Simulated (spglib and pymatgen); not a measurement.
Total pair distribution g(r) of the ideal crystal, all pairs weighted alike, broadened by a Gaussian of σ = 0.08 Å:

```
r (Å) | g(r)
      2.0 |  0.00
      2.1 |  0.02
      2.2 | ## 0.45
      2.3 | ########### 2.18
      2.4 | ############ 2.29
      2.5 | ### 0.51
      2.6 |  0.02
      2.7 |  0.00
      2.8 |  0.02
      2.9 | ### 0.63
      3.0 | #################### 4.07
      3.1 | ############################## 5.96
      3.2 | ########## 1.99
      3.3 | # 0.15
      3.4 |  0.00
      3.5 |  0.00
      3.6 |  0.02
      3.7 |  0.08
      3.8 | # 0.20
      3.9 | ##### 0.94
      4.0 | ############ 2.33
      4.1 | ############# 2.64
      4.2 | ##### 1.04
      4.3 | # 0.15
      4.4 | # 0.17
      4.5 | #### 0.70
      4.6 | ####### 1.31
      4.7 | ####### 1.38
      4.8 | ### 0.60
      4.9 | # 0.18
      5.0 | ##### 0.96
      5.1 | ########## 2.06
      5.2 | ###### 1.27
      5.3 | # 0.22
      5.4 |  0.02
      5.5 | # 0.29
      5.6 | ######## 1.56
      5.7 | ############ 2.47
      5.8 | ###### 1.14
      5.9 | # 0.16
      6.0 | # 0.14
```

Question: Pick the candidate that matches the pair distribution.
A. Tb2Si5Rh3, C2/c (No. 15), a = 11.0834 Å, b = 11.7819 Å, c = 5.6684 Å, α = γ = 90.00°, β = 118.21°
B. Nd2Si5Rh3, Ibam (No. 72), a = 9.9292 Å, b = 11.7541 Å, c = 5.8214 Å, α = β = γ = 90.00°
C. Dy2Si3Rh, P6₃/mmc (No. 194), a = b = 8.1662 Å, c = 7.9257 Å, α = β = 90.00°, γ = 120.00°
D. Dy2Si5Rh3, C2/c (No. 15), a = 11.0584 Å, b = 11.7602 Å, c = 5.6530 Å, α = γ = 90.00°, β = 118.11°

Answer: C, Dy2Si3Rh, P6₃/mmc (No. 194), a = b = 8.1662 Å, c = 7.9257 Å, α = β = 90.00°, γ = 120.00°

Other candidates: Dy2Si5Rh3, DFT-relaxed, Materials Project mp-1188825; Tb2Si5Rh3, DFT-relaxed, Materials Project mp-12879; Nd2Si5Rh3, DFT-relaxed, Materials Project mp-1209907.

Coordinates from mp-1213129 of the Materials Project (computed, not measured). By spglib and pymatgen, symprec 0.01 Å.
